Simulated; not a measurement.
# What Sn2Ge (model cell, started as cuprite) distorts into, part 2 of 2

Wanted: the energy along a soft mode of Sn2Ge (model cell, started as cuprite) and the structure at the end.

DFT LDA, scalar-relativistic, plane waves, PAW.

So far, highest frequency on the path or at a solved wavevector (cm⁻¹): step 2 (response at finite wavevector) 256. Also lowest frequency on the path (cm⁻¹): step 2 -103.

The structure was built from a prototype and need not be the compound's stable phase.

### 5. Energy along the mode, all amplitudes (two of the runs are shown above)

An imaginary frequency means negative curvature, so the energy should fall and then rise again as anharmonic terms take over.

This step gave:

| Property | Result |
| --- | --- |
| depth at the lowest point sampled | 261.3 meV/atom |
| largest atomic shift at that point | 0.6 Å |

The energy from the parent by largest atomic shift:

```tsv
largest atomic shift (Å)	energy from the parent (meV/atom)
0.000	0
0.040	-2.39
0.080	-9.58
0.140	-28.8
0.220	-67.4
0.320	-128
0.450	-206
0.600	-261
```

Displacement at unit largest shift by atom:

```tsv
atom	x (Å)	y (Å)	z (Å)	size
Ge1	-0.402	-0.402	0.402	0.696
Ge2	0.402	0.402	-0.402	0.696
Ge3	-0.402	-0.402	0.402	0.696
Ge4	0.402	0.402	-0.402	0.696
Sn5	0.312	0.312	-0.897	1.000
Sn6	-0.312	-0.312	0.897	1.000
Sn7	-0.273	-0.273	0.273	0.473
Sn8	0.273	0.273	-0.273	0.473
Sn9	0.897	0.312	-0.312	1.000
Sn10	-0.897	-0.312	0.312	1.000
Sn11	0.312	0.897	-0.312	1.000
Sn12	-0.312	-0.897	0.312	1.000
```

The lowest of the steps tried is the last one, at 0.6 Å, 261 meV/atom below the parent; the bottom of the well need not coincide with a step.

### 6. Relaxing from the distorted cell

Starting from the lowest point found, all atoms and the cell are let go, so that strain and other modes of the same symmetry can join in.

The input, input.yaml:

```yaml
crystal:
  lattice:
    - [5.87551948, 5.87551948, 0.0]
    - [5.87551948, 0.0, 5.87551948]
    - [5.87551948, 0.0, -5.87551948]
  atoms:
    - { symbol: Ge, position: [-0.0410326947, 0.0205163474, -0.0205163474] }
    - { symbol: Ge, position: [0.0410326947, 0.4794836526, 0.5205163474] }
    - { symbol: Ge, position: [0.4589673053, 0.2705163474, 0.7294836526] }
    - { symbol: Ge, position: [0.5410326947, 0.7294836526, 0.2705163474] }
    - { symbol: Sn, position: [0.2818769244, 0.0791853244, 0.9208146756] }
    - { symbol: Sn, position: [0.2181230756, 0.6708146756, 0.3291853244] }
    - { symbol: Sn, position: [0.7221244977, 0.1389377512, 0.8610622488] }
    - { symbol: Sn, position: [0.7778755023, 0.6110622488, 0.3889377512] }
    - { symbol: Sn, position: [0.2818769244, 0.6389377512, 0.9208146756] }
    - { symbol: Sn, position: [0.2181230756, 0.1110622488, 0.3291853244] }
    - { symbol: Sn, position: [0.8416293511, 0.0791853244, 0.3610622488] }
    - { symbol: Sn, position: [0.6583706489, 0.6708146756, 0.8889377512] }
kpoints:
  mp_grid: { grid: [6, 6, 6] }
hamiltonian:
  xc: lda
scf:
  occupations: { method: methfessel_paxton, width: 0.2 }
output:
  forces: true
  stress: true
  eigenvalues: true
relax:
  adjacent_minimum: "off"
  f_tol: 0.002
  max_steps: 120
  cell: { stress_tol: 0.03 }
```

Command:

```
> dft run input.yaml --threads 8 --pin off --max-ram 14336MiB --backend cpu --events-out ev --progress --plain --runs-dir out
```

Numbers of over 12 decimals in the logs are rounded to 6 here.

The program printed:

```text
[...]
Crystal: 12 atoms, lattice volume = 405.666 Å³
Basis set: ecut = 420 eV, 7823 PW (Γ)
Bands: 101, of which v1, the nominal top of the filled ones, is band 84 counted from 1 (83 counted from 0)
Symmetry: 12 space group operations
[...]
k-points: 32 of 216
[...]
SCF iter   1: F=—  HF=-63892.720162 eV  |F-HF|=—  |Δ(HF+E_count)|=         —  Δρ=5.47e-3  dr2=7.44e-2  ethr=1.77e-3  ⟨swp⟩=6.3  Hψ=13436  notcnv=0
[...]
SCF iter   8: F=-63892.691943 eV  HF=-63892.691943 eV  |F-HF|=4.77e-9  |Δ(HF+E_count)|=   1.08e-8  S|Δr|=    0.00e0  Δρ=1.30e-6  dr2=1.46e-8  ethr=5.95e-11  ⟨swp⟩=10.1  Hψ=13960  notcnv=0
SCF 1 converged in 8 iterations: F = -63892.691943 eV  dr2 = 1.46e-8
[...]
relax step   1: F+E_penalty+E_count = -63892.69194348 eV  Δ(F+E_penalty+E_count) = +0.000e0 eV  max|allowed force component| = 1.030e0 eV/Å  Δτ_max = 0.0000 Å  P = -2.199 GPa  Ω = 405.666 Å³  (8 SCF iters, dr2 threshold 1.00e-7 eV, accepted)
Crystal: 12 atoms, lattice volume = 357.548 Å³
Basis set: ecut = 420 eV, 6939 PW (Γ)
[...]
SCF iter   7: F=-63893.319549 eV  HF=-63893.319550 eV  |F-HF|=6.50e-7  |Δ(HF+E_count)|=   5.98e-7  S|Δr|=    0.00e0  Δρ=1.09e-5  dr2=4.24e-7  ethr=7.14e-10  ⟨swp⟩=8.6  Hψ=14054  notcnv=0
SCF 2 converged in 7 iterations: F = -63893.319549 eV  dr2 = 4.24e-7
relax step   2: F+E_penalty+E_count = -63893.31954910 eV  Δ(F+E_penalty+E_count) = -6.276e-1 eV  max|allowed force component| = 1.308e0 eV/Å  Δτ_max = 0.1958 Å  P = +2.785 GPa  Ω = 357.548 Å³  energy of the carried Pulay correction = +6.774e-3 eV  (7 SCF iters, dr2 threshold 1.20e-6 eV, accepted)
Crystal: 12 atoms, lattice volume = 362.338 Å³
Basis set: ecut = 420 eV, 7083 PW (Γ)
[...]
SCF iter   6: F=-63894.204861 eV  HF=-63894.204861 eV  |F-HF|=2.04e-7  |Δ(HF+E_count)|=   1.23e-5  S|Δr|=    0.00e0  Δρ=1.27e-5  dr2=6.49e-7  ethr=7.14e-10  ⟨swp⟩=6.8  Hψ=16334  notcnv=0
SCF 3 converged in 6 iterations: F = -63894.204861 eV  dr2 = 6.49e-7
relax step   3: F+E_penalty+E_count = -63894.20486059 eV  Δ(F+E_penalty+E_count) = -8.853e-1 eV  max|allowed force component| = 8.712e-1 eV/Å  Δτ_max = 0.1944 Å  P = +0.282 GPa  Ω = 362.338 Å³  energy of the carried Pulay correction = +6.062e-3 eV  (6 SCF iters, dr2 threshold 1.20e-6 eV, accepted)
[... from here on, the SCF cycles and remarks between the steps are left out ...]
relax step   4: F+E_penalty+E_count = -63894.79919374 eV  Δ(F+E_penalty+E_count) = -5.943e-1 eV  max|allowed force component| = 9.374e-1 eV/Å  Δτ_max = 0.1948 Å  P = -0.038 GPa  Ω = 357.111 Å³  energy of the carried Pulay correction = +6.840e-3 eV  (6 SCF iters, dr2 threshold 1.20e-6 eV, accepted)
relax step   5: F+E_penalty+E_count = -63895.29903019 eV  Δ(F+E_penalty+E_count) = -4.998e-1 eV  max|allowed force component| = 4.584e-1 eV/Å  Δτ_max = 0.1925 Å  P = +0.117 GPa  Ω = 350.861 Å³  energy of the carried Pulay correction = +7.784e-3 eV  (6 SCF iters, dr2 threshold 1.20e-6 eV, accepted)
relax step   6: F+E_penalty+E_count = -63895.21748898 eV  Δ(F+E_penalty+E_count) = +8.154e-2 eV  max|allowed force component| = 1.937e0 eV/Å  Δτ_max = 0.1888 Å  P = +1.029 GPa  Ω = 348.107 Å³  energy of the carried Pulay correction = +8.205e-3 eV  (6 SCF iters, dr2 threshold 1.20e-6 eV, rejected (line search))
relax step   7: F+E_penalty+E_count = -63895.48830541 eV  Δ(F+E_penalty+E_count) = -1.893e-1 eV  max|allowed force component| = 3.046e-1 eV/Å  Δτ_max = 0.0921 Å  P = -0.127 GPa  Ω = 351.797 Å³  energy of the carried Pulay correction = +7.641e-3 eV  (10 SCF iters, accepted)
relax step   8: F+E_penalty+E_count = -63895.60487886 eV  Δ(F+E_penalty+E_count) = -1.166e-1 eV  max|allowed force component| = 9.146e-2 eV/Å  Δτ_max = 0.0975 Å  P = -0.015 GPa  Ω = 350.476 Å³  energy of the carried Pulay correction = +7.843e-3 eV  (6 SCF iters, dr2 threshold 1.20e-6 eV, accepted)
relax step   9: F+E_penalty+E_count = -63895.62979988 eV  Δ(F+E_penalty+E_count) = -2.492e-2 eV  max|allowed force component| = 4.691e-2 eV/Å  Δτ_max = 0.1029 Å  P = +0.046 GPa  Ω = 351.745 Å³  energy of the carried Pulay correction = +7.649e-3 eV  (6 SCF iters, dr2 threshold 5.23e-7 eV, accepted)
relax step  10: F+E_penalty+E_count = -63895.63104035 eV  Δ(F+E_penalty+E_count) = -1.240e-3 eV  max|allowed force component| = 3.197e-3 eV/Å  Δτ_max = 0.0109 Å  P = +0.009 GPa  Ω = 352.328 Å³  energy of the carried Pulay correction = +7.561e-3 eV  (5 SCF iters, dr2 threshold 1.38e-7 eV, accepted)
relax step  11: F+E_penalty+E_count = -63895.63103448 eV  Δ(F+E_penalty+E_count) = +5.872e-6 eV  max|allowed force component| = 4.539e-4 eV/Å  Δτ_max = 0.0009 Å  P = -0.006 GPa  Ω = 352.432 Å³  energy of the carried Pulay correction = +7.545e-3 eV  (5 SCF iters, dr2 threshold 6.39e-10 eV, accepted)
[...]
SCF iter   6: F=-63895.624042 eV  HF=-63895.624042 eV  |F-HF|=5.82e-11  |Δ(HF+E_count)|=  1.31e-10  S|Δr|=    0.00e0  Δρ=7.56e-8  dr2=1.98e-11  ethr=1.00e-12  ⟨swp⟩=6.8  Hψ=13868  notcnv=0
SCF 12 converged in 6 iterations: F = -63895.624042 eV  dr2 = 1.98e-11
relax step  12: F+E_penalty+E_count = -63895.62404196 eV  Δ(F+E_penalty+E_count) = +6.993e-3 eV  max|allowed force component| = 1.461e-4 eV/Å  Δτ_max = 0.0000 Å  P = -0.008 GPa  Ω = 352.432 Å³  stress off target by 9.29e-3 GPa  SCF on the basis re-selected at this cell (its energy is not comparable with the rows above)  (6 SCF iters)
basis re-selected at this cell: Δ(F+E_penalty+E_count) = +6.993e-3 eV, ΔP = -0.002 GPa vs the last step (what re-selecting the basis moved, of the pressure what is left beyond the Pulay correction that the steps carried, after the strain that the cell walked since its last selection, with what the two solves' SCF thresholds leave and, on support functions, any second-order correction that the steps lacked; it is no measure of the basis error at this ecutwfc). The dense FFT grid was sized anew with the basis: this SCF ran on 54×54×54 points, the steps before it on 60×60×60, so part of this shift can come from that change (see relax.cell in the input reference). [rest of the remark cut]
SCF converged after 6 iterations
[...]
Free energy (F): -63895.624042 eV
[...]
Internal energy: -63895.622509 eV  (E = F + TS)
E sigma→0 (E₀):  -63895.623659 eV
Entropy (-TS):   -0.001533 eV (-0.128 meV/atom)
Fermi energy:    7.954651 eV
[...]
--- Forces (eV/Å), atoms counted from 1 ---
  atom   1  Ge     0.00000053     0.00000053    -0.00000053
  atom   2  Ge    -0.00005437    -0.00005437     0.00005437
  atom   3  Ge     0.00005437     0.00005437    -0.00005437
  atom   4  Ge    -0.00000053    -0.00000053     0.00000053
  atom   5  Sn     0.00007535     0.00007535     0.00001383
  atom   6  Sn    -0.00007535    -0.00007535    -0.00001383
  atom   7  Sn    -0.00014607    -0.00014607     0.00014607
  atom   8  Sn     0.00014607     0.00014607    -0.00014607
  atom   9  Sn    -0.00001383     0.00007535    -0.00007535
  atom  10  Sn     0.00001383    -0.00007535     0.00007535
  atom  11  Sn     0.00007535    -0.00001383    -0.00007535
  atom  12  Sn    -0.00007535     0.00001383     0.00007535
  max |Σ_I F_I| component: 7.19e-17 eV/Å
--- Stress (GPa, compression-positive) ---
       -0.007526      -0.000881       0.000881
       -0.000881      -0.007526       0.000881
        0.000881       0.000881      -0.007526
  P = ⅓ Tr σ = -0.0075 GPa (-0.075 kbar)
--- Band table (eV; the first three rows and the last of 32) ---
  k-point 0: bands = [... 80 lower, 7.6503, 7.8198, 7.8198, 8.5554, 9.2148, 9.2148, 9.3096, 9.5006, ... 13 higher]
  k-point 1: bands = [... 80 lower, 7.2431, 7.6921, 7.8708, 8.5695, 8.8159, 9.1339, 9.3619, 9.4651, ... 13 higher]
  k-point 2: bands = [... 80 lower, 6.8366, 7.3587, 7.4363, 8.0836, 8.4455, 9.0007, 9.1023, 9.2331, ... 13 higher]
  k-point 31: bands = [... 80 lower, 6.7790, 6.7790, 7.4724, 7.4724, 7.7267, 8.4013, 8.4013, 8.7361, ... 13 higher]
--- Relaxed structure (11 steps of the walk, 10 accepted, 1 SCFs on fresh bases) ---
  F+E_penalty+E_count = -63895.62404196 eV   max|allowed force component| = 1.461e-4 eV/Å   (the final SCF, on the basis selected at the relaxed cell)
  cell:  # Å, volume = 352.4317 Å³
    - [5.561861, 5.561861, 0.089738]
    - [5.651599, -6.938893903907228e-18, 5.651599]
    - [5.561861, -0.089738, -5.561861]
  atoms:
    - { symbol: Ge, position: [7.626858428291865e-5, -3.813429214143157e-5, 3.813429214141504e-5] }
    - { symbol: Ge, position: [0.125831, 0.437085, 0.562915] }
    - { symbol: Ge, position: [0.374169, 0.312915, 0.687085] }
    - { symbol: Ge, position: [0.499924, 0.750038, 0.249962] }
    - { symbol: Sn, position: [0.322685, 0.084952, 0.915048] }
    - { symbol: Sn, position: [0.177315, 0.665048, 0.334952] }
    - { symbol: Sn, position: [0.721133, 0.139434, 0.860566] }
    - { symbol: Sn, position: [0.778867, 0.610566, 0.389434] }
    - { symbol: Sn, position: [0.322685, 0.592363, 0.915048] }
    - { symbol: Sn, position: [0.177315, 0.157637, 0.334952] }
    - { symbol: Sn, position: [0.830096, 0.084952, 0.407637] }
    - { symbol: Sn, position: [0.669904, 0.665048, 0.842363] }
```

The job ended after 2.5 min (8 threads of Arm Neoverse V2, shared host; peak memory 2.5 GiB).

Step by step:

```tsv
step	energy less that of the first step (eV)	largest force component (eV/Å)	pressure (GPa)	volume (Å³)
1	0.0000	1.0296	-2.20	405.67
2	-0.6276	1.3078	2.79	357.55
3	-1.5129	0.8712	0.28	362.34
4	-2.1073	0.9374	-0.04	357.11
5	-2.6071	0.4584	0.12	350.86
6	-2.5255	1.9374	1.03	348.11
7	-2.7964	0.3046	-0.13	351.80
8	-2.9129	0.0915	-0.02	350.48
9	-2.9379	0.0469	0.05	351.74
10	-2.9391	0.0032	0.01	352.33
11	-2.9391	0.0005	-0.01	352.43
12*	-2.9321	0.0001	-0.01	352.43
```

Relaxation steps marked * repeat the geometry before them on a plane-wave basis chosen anew for their cell, so energy and pressure can jump there. Relaxation step 6 was tried and not accepted.

Forces are held to the 12 operations that the run works with; a distortion that breaks them can't arise in this run.

```tsv
conventional cell, symmetrised	before	after	change
a (Å)	8.309	7.993	-3.8 %
b (Å)	8.309	7.993	-3.8 %
c (Å)	20.353	19.111	-6.1 %
volume (Å³/atom)	33.81	29.37	-13.1 %
```

The atoms that moved most (Å, as changes of fractional coordinates times the final cell):

```tsv
atom	dx	dy	dz	length
Ge2	0.468	0.468	-0.468	0.810
Ge3	-0.468	-0.468	0.468	0.810
Ge4	-0.227	-0.227	0.227	0.393
Ge1	0.227	0.227	-0.227	0.393
Sn6	-0.227	-0.227	-0.068	0.329
Sn10	0.068	-0.227	0.227	0.329
Sn12	-0.227	0.068	0.227	0.329
Sn5	0.227	0.227	0.068	0.329
```

The relaxed structure:

```
Ge Sn
1.0
     5.56186    5.56186    0.08974
     5.65160    0.00000    5.65160
     5.56186   -0.08974   -5.56186
Ge Sn
4 8
Direct
  0.00008 0.99996 0.00004
  0.12583 0.43708 0.56292
  0.37417 0.31292 0.68708
  0.49992 0.75004 0.24996
  0.32269 0.08495 0.91505
  0.17731 0.66505 0.33495
  0.72113 0.13943 0.86057
  0.77887 0.61057 0.38943
  0.32269 0.59236 0.91505
  0.17731 0.15764 0.33495
  0.83010 0.08495 0.40764
  0.66990 0.66505 0.84236
```

This step gave:

```
pressure        : -0.007526 GPa
volume per atom : 29.37 Å³
```

The distorted start has space group R-3m; the relaxation ends in R-3m.

### 7. Summary of results

```
unstable mode of the parent                                                      : q = (-0.5, -0.5, -0.5), 103i cm⁻¹
depth at the lowest point sampled                                                : 261 meV/atom
largest atomic shift at that point                                               : 0.6 Å
space group reached (within 0.01 Å)                                              : R-3m
energy gained over the parent (first relaxation, on the mesh of the frozen mode) : 506 meV/atom
volume per atom, phase reached                                                   : 29.4 Å³
```

In words: Along this mode the structure falls into R-3m, 506 meV/atom below the parent. At the parent's cell the well is 261.3 meV/atom deep on the steps tried, with its lowest point at a shift of 0.6 Å. That is the last step tried, so the steps alone don't bracket the bottom of the well. Relaxing atoms and cell changes the gain by +244.39 meV/atom against the lowest step (energies at zero smearing). The modes of the phase reached were not computed on this path. Of the 6 patterns followed to their end from this parent, this one ends 113 meV/atom above the lowest, Ibam. Each path keeps the symmetry of its pattern, so a lower phase may lie along a pattern not tried. With no gap, or one that is small against the smearing, the frequencies hang on the k mesh and the smearing, most of all near Kohn anomalies. The volume moved by more than a tenth on the k mesh of the start, so the energy gain is rough. Spin-orbit coupling is left out, which can matter for the heavy elements here. The starting cell was built on a prototype and not taken from a measurement, so the phase need not exist.

[Logs are printed without paths, hosts, clocks, repeated set-up lines and the standing remarks that a program may print on its own settings, such as how far it seeks lower states.]

[Hosts, paths, dates, database ids (printed as entryN), source tags and the programs' standing remarks are cut or masked in the printed files.]
